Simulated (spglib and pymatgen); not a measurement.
# NdTaO4: a form to analyse

Space group P2/c (No. 13); a = 5.248 Å, b = 5.605 Å, c = 5.440 Å, α = 90.00°, β = 96.68°, γ = 90.00°

```tsv
atom	site	symmetry	x	y	z
Nd	2e	2	0.0000	0.2357	0.7500
Ta	2f	2	0.5000	0.3120	0.2500
O	4g	1	0.7254	0.4388	0.0101
O	4g	1	0.2570	0.0922	0.1095
```

Question: With the formal charges Nd +3, Ta +5, O -2, give the electrostatic site potentials and the Ewald energy per formula unit.

Answer: Ewald energy -269.55 eV per NdTaO4 (-26007 kJ/mol). Potentials: Nd (2e) -31.28 V, Ta (2f) -50.82 V, O (4g at 0.725, 0.439, 0.010) 25.48 V, O (4g at 0.257, 0.092, 0.110) 22.31 V (zero of potential: the cell average). This is the point-charge term alone, without repulsion, polarisation or covalency.

Structure: Materials Project mp-3203, relaxed with DFT. By spglib and pymatgen, symprec 0.01 Å.
